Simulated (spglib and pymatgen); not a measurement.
## CaVF₆: one structure

This cell was written in a non-standard basis with a shifted origin.

```
CaVF6
1.0
    0.00000     0.00000    14.49850
    0.00000    -3.03041     4.83283
    2.62441     1.51521    -9.66567
Ca F V
1 6 1
Direct
  0.50989   0.18169   0.64228
  0.22970   0.44362   0.21470
  0.79008   0.91975   0.06985
  0.91921   0.60926   0.33179
  0.36250   0.87120   0.90421
  0.10057   0.75411   0.95277
  0.65728   0.49218   0.38034
  0.00989   0.18169   0.64228
```

**Question.** Find the space group, the conventional cell and the occupied Wyckoff positions.

**Answer.** Trigonal, point group -3, Pearson symbol hR8; the primitive cell holds 8 atoms. Sites, in one of the equivalent choices of origin:

Space group R-3, hexagonal axes (No. 148); a = b = 5.249 Å, c = 14.498 Å, α = β = 90.00°, γ = 120.00°

```csv
atom,site,symmetry,x,y,z
Ca,3b,-3.,0.0000,0.0000,0.5000
V,3a,-3.,0.0000,0.0000,0.0000
F,18f,1,0.0162,0.2943,0.0745
```

Structure: Materials Project mp-1391106, relaxed with DFT. By spglib and pymatgen, symprec 0.01 Å.
